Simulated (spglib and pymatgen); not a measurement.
**TmCrB4: a form to analyse**

Space group Pbam (No. 55); a = 5.8873 Å, b = 11.3720 Å, c = 3.4075 Å, α = β = γ = 90.00°

```tsv
atom	site	symmetry	x	y	z
Tm	4g	..m	0.1256	0.1507	0.0000
Cr	4g	..m	0.1232	0.4201	0.0000
B	4h	..m	0.2827	0.3155	0.5000
B	4h	..m	0.3643	0.4674	0.5000
B	4h	..m	0.3862	0.0470	0.5000
B	4h	..m	0.4759	0.1923	0.5000
```

Task: Which reflections appear in the electron diffraction pattern down [101]?

Result: one of each Friedel pair, out to 0.63 1/Å (kinematic intensities, thin crystal, no double diffraction; above 0.5 % of the strongest):

| hkl | g (1/Å) | d (Å) | I (%) |
|---|---|---|---|
| 020 | 0.176 | 5.686 | 0.5 |
| 1 1 -1 | 0.350 | 2.855 | 3.8 |
| 1 -1 -1 | 0.350 | 2.855 | 3.8 |
| 040 | 0.352 | 2.843 | 100 |
| 1 2 -1 | 0.382 | 2.618 | 33 |
| 1 -2 -1 | 0.382 | 2.618 | 33 |
| 1 3 -1 | 0.430 | 2.328 | 90 |
| 1 -3 -1 | 0.430 | 2.328 | 90 |
| 1 4 -1 | 0.489 | 2.047 | 89 |
| 1 -4 -1 | 0.489 | 2.047 | 89 |
| 060 | 0.528 | 1.895 | 31 |
| 1 5 -1 | 0.555 | 1.801 | 14 |
| 1 -5 -1 | 0.555 | 1.801 | 14 |
| 1 6 -1 | 0.627 | 1.594 | 8.6 |
| 1 -6 -1 | 0.627 | 1.594 | 8.6 |

Structure: Materials Project mp-1191371, relaxed with DFT. (spglib and pymatgen; tolerance 0.01 Å.)
